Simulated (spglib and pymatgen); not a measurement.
Simulated powder pattern, Fe Kα, λ = 1.93735 Å (kinematic, ideal powder, no thermal factors, no anomalous dispersion; the 14 strongest lines at most, above 1 %, up to 2θ = 90°):

```json
[
 {"2θ (°)": "29.51", "I/Imax (%)": "24"},
 {"2θ (°)": "29.77", "I/Imax (%)": "17"},
 {"2θ (°)": "33.15", "I/Imax (%)": "24"},
 {"2θ (°)": "40.97", "I/Imax (%)": "18"},
 {"2θ (°)": "42.41", "I/Imax (%)": "100"},
 {"2θ (°)": "43.44", "I/Imax (%)": "25"},
 {"2θ (°)": "43.78", "I/Imax (%)": "16"},
 {"2θ (°)": "53.55", "I/Imax (%)": "12"},
 {"2θ (°)": "61.24", "I/Imax (%)": "16"},
 {"2θ (°)": "61.83", "I/Imax (%)": "14"},
 {"2θ (°)": "63.38", "I/Imax (%)": "14"},
 {"2θ (°)": "69.67", "I/Imax (%)": "19"},
 {"2θ (°)": "78.57", "I/Imax (%)": "11"},
 {"2θ (°)": "79.02", "I/Imax (%)": "21"}
]
```

Question: Pick the candidate that matches the pattern.
A) DyCrO3, Pnma (No. 62), a = 5.5359 Å, b = 7.5414 Å, c = 5.2346 Å, α = β = γ = 90.00°
B) Dy5(MoO6)2, C2/m (No. 12), a = 12.2311 Å, b = 5.7065 Å, c = 7.5099 Å, α = γ = 90.00°, β = 108.08°
C) TlCrO3, Pnma (No. 62), a = 5.5218 Å, b = 7.8191 Å, c = 5.4168 Å, α = β = γ = 90.00°
D) DyFeO3, Pnma (No. 62), a = 5.6139 Å, b = 7.6209 Å, c = 5.2766 Å, α = β = γ = 90.00°

Answer: A, DyCrO3, Pnma (No. 62), a = 5.5359 Å, b = 7.5414 Å, c = 5.2346 Å, α = β = γ = 90.00°

Other candidates: Dy5(MoO6)2, DFT-relaxed, Materials Project mp-1105361; DyFeO3, DFT-relaxed, Materials Project mp-22283; TlCrO3, DFT-relaxed, Materials Project mp-1105306.

Structure: Materials Project mp-19381, relaxed with DFT. By spglib and pymatgen, symprec 0.01 Å.
